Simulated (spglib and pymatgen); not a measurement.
Simulated powder pattern, Cu Kα, λ = 1.54184 Å (kinematic, ideal powder, no thermal factors, no anomalous dispersion; the 14 strongest lines at most, above 1 %, up to 2θ = 90°):

```tsv
2θ (°)	I/Imax (%)
38.01	100
43.95	16
44.28	32
64.16	20
64.42	10
76.83	12
77.31	23
81.27	10
```

**Question.** Which structure gives this pattern?
A) LiAl3, I4/mmm (No. 139), a = b = 4.0033 Å, c = 7.9702 Å, α = β = γ = 90.00°
B) MgS, P6₃mc (No. 186), a = b = 4.0346 Å, c = 6.4323 Å, α = β = 90.00°, γ = 120.00°
C) MgAl3, I4/mmm (No. 139), a = b = 4.0909 Å, c = 8.2408 Å, α = β = γ = 90.00°
D) TiAl3, Pm-3m (No. 221), a = b = c = 3.9557 Å, α = β = γ = 90.00°

**Answer.** C, MgAl3, I4/mmm (No. 139), a = b = 4.0909 Å, c = 8.2408 Å, α = β = γ = 90.00°

Other candidates: LiAl3, DFT-relaxed, Materials Project mp-975906; MgS, DFT-relaxed, Materials Project mp-1185942; TiAl3, DFT-relaxed, Materials Project mp-998981.

Structure: Materials Project mp-1038916, relaxed with DFT. Analysis: spglib and pymatgen, 0.01 Å.
